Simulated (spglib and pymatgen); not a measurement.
```yaml
crystal:
  lattice:
    - [2.15065, 1.24168, 17.63273]
    - [-2.15065, 1.24168, 17.63273]
    - [0.00000, -2.48336, 17.63273]
  atoms:
    - { symbol: Ba, position: [0.00000, 0.00000, 0.00000] }
    - { symbol: Sr, position: [0.59903, 0.59903, 0.59903] }
    - { symbol: Sr, position: [0.40097, 0.40097, 0.40097] }
    - { symbol: Sr, position: [0.19990, 0.19990, 0.19990] }
    - { symbol: Sr, position: [0.80010, 0.80010, 0.80010] }
```

Task: Compute the reciprocal basis b1, b2, b3 (a_i·b_j = 2π δ_ij).

Result: rows in 1/Å:
```
 1.4608   0.8434   0.1188
-1.4608   0.8434   0.1188
 0.0000  -1.6867   0.1188
```

Zone volume 0.8780 Å⁻³.

Task: Reduce the Γ-centred 6×6×6 Monkhorst–Pack mesh by symmetry and time reversal: how many points are left?

Result: 32 of 216.

Coordinates from mp-1227650 of the Materials Project (computed, not measured). (spglib and pymatgen; tolerance 0.01 Å.)
